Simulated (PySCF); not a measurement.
Gas-phase reaction: CH3GeH3 + 2 C3H5 (allyl) → Ge(CH3)4 + C3H4 (cyclic)

Method: PySCF energies plus ideal-gas RRHO corrections (1 bar). † marks an energy on the PBE0/def2-TZVP geometry and frequencies; other levels use their own. MP2 freezes the core. 6-31G* has spherical d functions here. Open shells (unrestricted): C3H5 (allyl) (multiplicity 2); the rest are closed-shell singlets. B3LYP is the form with VWN-RPA correlation. Ge: all electrons, no relativistic terms. MP2 isn't extrapolated to the basis-set limit. Warning, spin contamination: C3H5 (allyl) (HF/6-31G*, HF/def2-TZVP†, MP2/def2-TZVPP†).

```json
[
 {"level": "B3LYP/6-31G*", "ΔH°(298 K), kJ": "-144"},
 {"level": "B3LYP/def2-TZVP†", "ΔH°(298 K), kJ": "?"},
 {"level": "HF/6-31G*", "ΔH°(298 K), kJ": "1"},
 {"level": "HF/def2-TZVP†", "ΔH°(298 K), kJ": "?"},
 {"level": "M06-2X/def2-TZVP†", "ΔH°(298 K), kJ": "?"},
 {"level": "MP2/def2-TZVPP†", "ΔH°(298 K), kJ": "-294"},
 {"level": "PBE/def2-TZVP†", "ΔH°(298 K), kJ": "-178"},
 {"level": "PBE0/def2-TZVP", "ΔH°(298 K), kJ": "?"},
 {"level": "r2SCAN/def2-TZVP†", "ΔH°(298 K), kJ": "-154"},
 {"level": "ωB97M-V/def2-TZVP†", "ΔH°(298 K), kJ": "-206"}
]
```

Question: Complete the blanks.

Answer: 
- B3LYP/def2-TZVP†, ΔH°(298 K), kJ: -139
- HF/def2-TZVP†, ΔH°(298 K), kJ: -11
- M06-2X/def2-TZVP†, ΔH°(298 K), kJ: -238
- PBE0/def2-TZVP, ΔH°(298 K), kJ: -182
